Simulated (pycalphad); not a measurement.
An equivalent pycalphad script:

```python
from pycalphad import Database, equilibrium, calculate, variables as v
import numpy as np
db = Database('COST507.tdb')
comps = ['MO', 'TI', 'VA']
phases = ['BCC_A2', 'HCP_A3', 'LIQUID']
eq = equilibrium(db, comps, phases, {v.X('TI'): 0.0078, v.T: np.arange(3100, 499, -50), v.P: 101325, v.N: 1}, output=['HM', 'SM'])
```

CALPHAD calculation (pycalphad, COST 507 light-alloy database (1999)), 1 atm. These are 1990s assessments: newer ones move some temperatures and phases. Phase fractions are per mole of atoms. Diffusion is slow at the low end, where real alloys seldom reach equilibrium.

Results at three of the temperatures:

```
T = 2200.00 K, P = 101325 Pa, N = 1 mol of atoms
G = -131122 J/mol, H = 58026 J/mol, S = 85.98 J/(mol K)  (SER reference)
chemical potentials (J/mol): Mo -130320, Ti -233147
phase             fraction      x(Mo)      x(Ti)
BCC_A2              1.0000     0.9922     0.0078
```

```
T = 2000.00 K, P = 101325 Pa, N = 1 mol of atoms
G = -114284 J/mol, H = 50505 J/mol, S = 82.39 J/(mol K)  (SER reference)
chemical potentials (J/mol): Mo -113560, Ti -206318
phase             fraction      x(Mo)      x(Ti)
BCC_A2              1.0000     0.9922     0.0078
```

```
T = 1650.00 K, P = 101325 Pa, N = 1 mol of atoms
G = -86585 J/mol, H = 38468 J/mol, S = 75.79 J/(mol K)  (SER reference)
chemical potentials (J/mol): Mo -85998, Ti -161240
phase             fraction      x(Mo)      x(Ti)
BCC_A2              1.0000     0.9922     0.0078
```

Changes of the phase set, refined by bisection:

```
T (°C)  phases above  phases below
------  ------------  ------------
2617.4        liquid  bcc + liquid
2614.3  bcc + liquid           bcc
```

BCC_A2 is bcc.
